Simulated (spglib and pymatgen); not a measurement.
Space group Fm-3m (No. 225); a = b = c = 11.3896 Å, α = β = γ = 90.00°

| atom | site | symmetry | x | y | z |
|---|---|---|---|---|---|
| Cs | 8c | -43m | 0.2500 | 0.2500 | 0.2500 |
| Li | 4b | m-3m | 0.5000 | 0.5000 | 0.5000 |
| Ce | 4a | m-3m | 0.0000 | 0.0000 | 0.0000 |
| Br | 24e | 4m.m | 0.0000 | 0.0000 | 0.2552 |

Q: How many optical modes are there at Γ, of which symmetry, and which show in IR and Raman spectra?

A: Point group m-3m, 10 atoms in the primitive cell, 30 modes. Γ = A1g + Eg + T1g + 2T2g + 5T1u + T2u. Acoustic: T1u. IR active: 4T1u. Raman active: A1g + Eg + 2T2g. Silent: T1g + T2u. (Labels as in phonopy's character tables, standard setting.)

The structure is the DFT-relaxed one (GGA, GGA+U or r2SCAN) of Materials Project entry mp-1111848. Worked out with spglib and pymatgen to 0.01 Å.
